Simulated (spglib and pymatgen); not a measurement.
**Ta$_{6}$TeSe$_{2}$: one structure**

The cell below is in an arbitrary setting: basis, origin, orientation and order of atoms are not standard.

```
CELL_PARAMETERS angstrom
      7.22346     2.40018     0.00000
      0.00000    -4.80037     0.00000
     14.66700     0.00000   -10.80949
ATOMIC_POSITIONS crystal
  Se 0.08663 0.08371 0.30227
  Se 0.75523 0.91801 0.64317
  Se 0.43503 0.25791 0.63927
  Se 0.76643 0.42361 0.29837
  Ta 0.87763 0.97921 0.74927
  Ta 0.61803 0.34941 0.04087
  Ta 0.23263 0.65671 0.90237
  Ta 0.28903 0.68491 0.03917
  Ta 0.57743 0.32911 0.89637
  Ta 0.98823 0.03451 0.18817
  Ta 0.20323 0.64201 0.75137
  Ta 0.53343 0.30711 0.75337
  Ta 0.94423 0.01251 0.04517
  Ta 0.64403 0.36241 0.19227
  Ta 0.31843 0.69961 0.19017
  Ta 0.90363 0.99221 0.90067
  Te 0.16943 0.62511 0.60407
  Te 0.35223 0.71651 0.33747
```

### Question
Determine the space group and list the independent atoms.

### Answer
Monoclinic, point group 2/m, Pearson symbol mS36; the primitive cell holds 18 atoms. Sites, in one of the equivalent choices of origin:

Space group C2/m (No. 12); a = 14.4469 Å, b = 4.8004 Å, c = 10.8117 Å, α = γ = 90.00°, β = 91.17°

| atom | site | symmetry | x | y | z |
|---|---|---|---|---|---|
| Ta | 4i | m | 0.0869 | 0.5000 | 0.2215 |
| Ta | 4i | m | 0.0811 | 0.0000 | 0.7826 |
| Ta | 4i | m | 0.2518 | 0.0000 | 0.2194 |
| Ta | 4i | m | 0.4175 | 0.0000 | 0.0684 |
| Ta | 4i | m | 0.0839 | 0.0000 | 0.0744 |
| Ta | 4i | m | 0.2513 | 0.5000 | 0.0701 |
| Te | 4i | m | 0.0876 | 0.0000 | 0.3667 |
| Se | 4i | m | 0.2444 | 0.0000 | 0.6685 |
| Se | 4i | m | 0.4196 | 0.0000 | 0.3276 |

Coordinates from mp-1218083 of the Materials Project (computed, not measured). Worked out with spglib and pymatgen to 0.01 Å.
